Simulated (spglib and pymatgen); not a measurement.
```cif
data_Al4P12Si4
_chemical_formula_sum 'Al4 Si4 P12'
_space_group_name_H-M_alt 'Pnma'
_space_group_IT_number 62
_space_group_name_Hall '-P 2ac 2n'
_cell_length_a 5.89959
_cell_length_b 9.90649
_cell_length_c 6.14251
_cell_angle_alpha 90.000
_cell_angle_beta 90.000
_cell_angle_gamma 90.000
loop_
_atom_site_label
_atom_site_type_symbol
_atom_site_symmetry_multiplicity
_atom_site_Wyckoff_symbol
_atom_site_fract_x
_atom_site_fract_y
_atom_site_fract_z
_atom_site_occupancy
Al1 Al 4 a 0.00000 0.00000 0.00000 1
Si1 Si 4 c 0.00037 0.75000 0.43675 1
P1 P 4 c 0.11271 0.75000 0.08610 1
P2 P 8 d 0.38962 0.05843 0.10748 1
```

Q: Decompose the zone-centre vibrations into irreducible representations and say which are IR or Raman active.

A: Point group mmm, 20 atoms in the primitive cell, 60 modes. Γ = 7Ag + 5B1g + 7B2g + 5B3g + 8Au + 10B1u + 8B2u + 10B3u. Acoustic: B1u + B2u + B3u. IR active: 9B1u + 7B2u + 9B3u. Raman active: 7Ag + 5B1g + 7B2g + 5B3g. Silent: 8Au. (Labels as in phonopy's character tables, standard setting.)

Structure: Materials Project mp-5168, relaxed with DFT. Analysis: spglib and pymatgen, 0.01 Å.
